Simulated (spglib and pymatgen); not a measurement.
```cif
data_Er10Ga6
_chemical_formula_sum 'Er10 Ga6'
_space_group_name_H-M_alt 'P63/mcm'
_space_group_IT_number 193
_space_group_name_Hall '-P 6c 2'
_cell_length_a 8.48225
_cell_length_b 8.48225
_cell_length_c 6.46238
_cell_angle_alpha 90.000
_cell_angle_beta 90.000
_cell_angle_gamma 120.000
loop_
_atom_site_label
_atom_site_type_symbol
_atom_site_symmetry_multiplicity
_atom_site_Wyckoff_symbol
_atom_site_fract_x
_atom_site_fract_y
_atom_site_fract_z
_atom_site_occupancy
Er1 Er 6 g 0.25260 0.25260 0.75000 1
Er2 Er 4 d 0.33333 0.66667 0.00000 1
Ga1 Ga 6 g 0.39456 0.39456 0.25000 1
```

What layers does a cut along (110) meet, and what is the surface unit cell?

Surface mesh 6.462 Å × 14.692 Å, angle 90.0°, area 94.94 Å². The stacking repeats (up to a lateral shift) every 4.241 Å. Layers (atoms within 0.1 Å grouped), per mesh:

| layer | height (Å) | atoms | gap to next (Å) |
|---|---|---|---|
| 1 | 0.00 | Er4 | 0.89 |
| 2 | 0.89 | Ga | 0.18 |
| 3 | 1.07 | Er2 | 0.60 |
| 4 | 1.67 | Ga2 | 0.45 |
| 5 | 2.12 | Er2 | 0.45 |
| 6 | 2.57 | Ga2 | 0.60 |
| 7 | 3.17 | Er2 | 0.18 |
| 8 | 3.35 | Ga | 0.89 |

The structure is the DFT-relaxed one (GGA, GGA+U or r2SCAN) of Materials Project entry mp-11368. By spglib and pymatgen, symprec 0.01 Å.
